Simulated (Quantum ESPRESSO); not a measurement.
```xyz
5
Lattice="4.3595 0.0000 0.0000 -2.1798 3.7755 0.0000 0.0000 0.0000 7.3115" Properties=species:S:1:pos:R:3 pbc="T T T"
Sr     0.0000     0.0000     0.0000
Cd     0.0000     2.5170     4.6419
Cd     2.1798     1.2585     2.6697
P      2.1798     1.2585     5.4520
P      0.0000     2.5170     1.8595
```
Geometry: a computed entry of the Materials Project; it was not checked against measured cells. It is Sr(CdP)2 in P-3m1; whether this form has been observed was not checked. Stability against distortions was not tested. Forces on the atoms reach 0.11 eV/Å at this level.

A lattice sum over point charges, one formal value an element (Sr +2, Cd +2, P -3), with no Sternheimer factor, costs far less than a self-consistent run. Taken along the main axis of each site's self-consistent tensor, it gives:

```csv
site,"V along that axis, point charges (a.u.)"
Sr (atom 1),0.006
"Cd (atoms 2, 3)",0.009
"P (atoms 4, 5)",-0.004
```

### Question
How do the values of a PBE PAW density (pw.x of a modified build of Quantum ESPRESSO, JTH datasets) with the all-electron reconstruction of Petrilli and co-workers compare?

### Answer
```tsv
site	Vzz, PAW (a.u.)	PAW over point charges
Sr	0.024	4.0
Cd	0.290	31
P	-0.046	11
```
  Cores are frozen. Sr, Cd, P had no test against all-electron runs.
